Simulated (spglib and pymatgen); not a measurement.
**YbIn$_{2}$Au in Cmcm**

Space group Cmcm (No. 63); a = 4.589 Å, b = 10.822 Å, c = 7.722 Å, α = β = γ = 90.00°

```tsv
atom	site	symmetry	x	y	z
Yb	4c	m2m	0.0000	0.0758	0.7500
In	8f	m..	0.0000	0.6341	0.0500
Au	4c	m2m	0.0000	0.2111	0.2500
```

How many optical modes are there at Γ, of which symmetry, and which show in IR and Raman spectra?

Point group mmm, 8 atoms in the primitive cell, 24 modes. Γ = 4Ag + 3B1g + B2g + 4B3g + Au + 4B1u + 4B2u + 3B3u. Acoustic: B1u + B2u + B3u. IR active: 3B1u + 3B2u + 2B3u. Raman active: 4Ag + 3B1g + B2g + 4B3g. Silent: Au. (Labels as in phonopy's character tables, standard setting.)

Coordinates from mp-20746 of the Materials Project (computed, not measured). By spglib and pymatgen, symprec 0.01 Å.
